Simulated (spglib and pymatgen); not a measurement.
Film: Cu2Sb, P4/nmm, origin choice 1 (No. 129), a = b = 4.0203 Å, c = 5.9932 Å, α = β = γ = 90.00°.

Substrate: GaAs, F-43m (No. 216), a = b = c = 5.7502 Å, α = β = γ = 90.00°; face (110).

Task: How well do low-index faces of Cu2Sb match GaAs (110)? Give a small common cell within about 3 % in length and 1 % in angle.

Result: This is not unique; one that fits is lattice matching after Zur and McGill, cells up to 250 Å², about 3 % in length and 1 % in angle, strain as put on the film; geometry alone, chemistry at the interface ignored.

```json
[
 {"film face": "(001)", "film meshes": "7", "substrate meshes": "5", "area (Å²)": "116.9", "side 1 (Å)": "4.07", "side 2 (Å)": "28.75", "angle (°)": "90.0", "strain 1 (%)": "+1.1", "strain 2 (%)": "+2.2"},
 {"film face": "(100)", "film meshes": "none", "substrate meshes": "–", "area (Å²)": "–", "side 1 (Å)": "–", "side 2 (Å)": "–", "angle (°)": "–", "strain 1 (%)": "–", "strain 2 (%)": "–"},
 {"film face": "(110)", "film meshes": "2", "substrate meshes": "3", "area (Å²)": "70.1", "side 1 (Å)": "5.75", "side 2 (Å)": "12.20", "angle (°)": "90.0", "strain 1 (%)": "+1.1", "strain 2 (%)": "+1.8"},
 {"film face": "(101)", "film meshes": "4", "substrate meshes": "5", "area (Å²)": "116.9", "side 1 (Å)": "4.07", "side 2 (Å)": "28.75", "angle (°)": "90.0", "strain 1 (%)": "+1.1", "strain 2 (%)": "-0.4"}
]
```

GaAs: Coordinates from mp-2534 of the Materials Project (computed, not measured).

The structure is the DFT-relaxed one (GGA, GGA+U or r2SCAN) of Materials Project entry mp-1825. By spglib and pymatgen, symprec 0.01 Å.
